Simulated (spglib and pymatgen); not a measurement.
Film: CdPd, P4/mmm (No. 123), a = b = 3.0373 Å, c = 3.6935 Å, α = β = γ = 90.00°.

Substrate: InP, F-43m (No. 216), a = b = c = 5.9039 Å, α = β = γ = 90.00°; face (111).

**Question.** How well do low-index faces of CdPd match InP (111)? Give a small common cell within about 3 % in length and 1 % in angle.

**Answer.** Several could match; the one computed here: lattice matching after Zur and McGill, cells up to 250 Å², about 3 % in length and 1 % in angle, strain as put on the film; geometry alone, chemistry at the interface ignored.

| film face | film meshes | substrate meshes | area (Å²) | side 1 (Å) | side 2 (Å) | angle (°) | strain 1 (%) | strain 2 (%) |
|---|---|---|---|---|---|---|---|---|
| (001) | 5 | 3 | 45.3 | 4.17 | 11.05 | 79.1 | -2.8 | +0.9 |
| (100) | 8 | 6 | 90.6 | 7.23 | 12.52 | 90.0 | -2.1 | +3.1 |
| (110) | 2 | 2 | 30.2 | 4.17 | 7.23 | 90.0 | -2.8 | -2.1 |
| (101) | 12 | 12 | 181.1 | 12.52 | 14.46 | 90.0 | +3.1 | +0.8 |

InP: The structure is the DFT-relaxed one (GGA, GGA+U or r2SCAN) of Materials Project entry mp-20351.

The structure is the DFT-relaxed one (GGA, GGA+U or r2SCAN) of Materials Project entry mp-1696. (spglib and pymatgen; tolerance 0.01 Å.)
